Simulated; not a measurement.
## A computed optical spectrum

Method: r2SCAN, independent particles, without spin-orbit coupling, line width 0.15 eV (Gaussian); metals get a typed carrier damping. The response is along the first axis of the cell.

| E (eV) | Im ε |
| --- | --- |
| 0.00 | 0.00 |
| 0.50 | 0.00 |
| 1.00 | 0.00 |
| 1.50 | 0.00 |
| 2.00 | 0.00 |
| 2.50 | 0.00 |
| 3.00 | 0.00 |
| 3.50 | 0.00 |
| 4.00 | 0.00 |
| 4.50 | 0.00 |
| 5.00 | 0.00 |
| 5.50 | 0.00 |
| 6.00 | 0.00 |
| 6.50 | 2.60 |
| 7.00 | 3.68 |
| 7.50 | 2.06 |
| 8.00 | 3.02 |
| 8.50 | 4.40 |
| 9.00 | 5.33 |
| 9.50 | 3.10 |
| 10.00 | 4.00 |
| 10.50 | 4.04 |
| 11.00 | 3.66 |
| 11.50 | 3.61 |
| 12.00 | 2.80 |

**Question.** Which of these systems gave the spectrum?
A. SiO2 (P3_121)
B. BaHfO3 (P4mm)
C. HfSiO4 (I4_1/amd)

**Answer.** C. HfSiO4 (I4_1/amd): least direct gap 6.39 eV, ε∞ = 3.66 along the first axis, strongest peak along the first axis at 9.03 eV. The others: SiO2 (P3_121), least direct gap 6.96 eV, ε∞ = 2.41 along the first axis, strongest peak along the first axis at 11.12 eV; BaHfO3 (P4mm), least direct gap 4.32 eV, ε∞ = 4.38 along the first axis, strongest peak along the first axis at 7.27 eV.

Wall times in the study that this comes from, which may hold more runs than are used here, on shared hosts:

| run | level | formula | atoms | k-mesh | cutoff | dense mesh | hardware | wall time |
| --- | --- | --- | --- | --- | --- | --- | --- | --- |
| SCF and bands | PBE | HfSiO4 | 12 | 5×5×5 | 420 eV | – | 4 threads of Arm Neoverse V2 | 6.9 s |
| SCF and optical response | r2SCAN | HfSiO4 | 12 | 5×5×5 | 500 eV | 5×5×5 | 4 threads of Arm Neoverse V2 | 92 s |
| SCF and bands | PBE | SiO2 | 9 | 5×5×4 | 420 eV | – | 4 threads of Arm Neoverse V1 | 5.8 s |
| SCF and optical response | r2SCAN | SiO2 | 9 | 5×5×4 | 500 eV | 6×6×4 | 4 threads of Arm Neoverse V1 | 66 s |
| SCF and bands | PBE | BaHfO3 | 5 | 6×6×6 | 420 eV | – | 4 threads of Arm Neoverse V2 | 4.9 s |
| SCF and optical response | r2SCAN | BaHfO3 | 5 | 6×6×6 | 500 eV | 6×6×6 | 4 threads of Arm Neoverse V2 | 67 s |
